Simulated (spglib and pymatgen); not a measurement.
## Er4CdPt structure problem

A powder of Er₄CdPt is cubic.

Simulated powder pattern, Cu Kα, λ = 1.54184 Å (kinematic, ideal powder, no thermal factors, no anomalous dispersion; the 18 strongest lines at most, above 1 %, up to 2θ = 90°):

| 2θ (°) | I/Imax (%) |
|---|---|
| 11.37 | 9.2 |
| 28.86 | 16 |
| 32.53 | 38 |
| 34.57 | 100 |
| 37.74 | 37 |
| 39.54 | 8.8 |
| 48.20 | 6.7 |
| 52.10 | 11 |
| 55.81 | 5.1 |
| 58.04 | 39 |
| 59.36 | 14 |
| 69.35 | 13 |
| 71.33 | 7.1 |
| 72.52 | 13 |
| 76.02 | 5.8 |
| 86.65 | 7.7 |
| 87.77 | 13 |
| 89.64 | 15 |

Task: Assign Miller indices and find the cell.

Result: Centring F, a = b = c = 13.4834 Å, α = β = γ = 90.00°. Lines: 11.37° (111), 28.86° (331), 32.53° (422), 34.57° (511)+(333), 37.74° (440), 39.54° (531), 48.20° (551)+(711), 52.10° (731)+(553), 55.81° (733), 58.04° (660)+(822), 59.36° (555)+(751), 69.35° (933)+(755), 71.33° (10 2 0)+(862), 72.52° (951)+(773), 76.02° (10 4 0)+(864), 86.65° (884)+(12 0 0), 87.77° (11 5 1)+(777), 89.64° (10 6 4)+(12 2 2). The structure behind the pattern has space group F-43m (No. 216); the lines alone need not fix it.

Coordinates from mp-1212949 of the Materials Project (computed, not measured). Worked out with spglib and pymatgen to 0.01 Å.
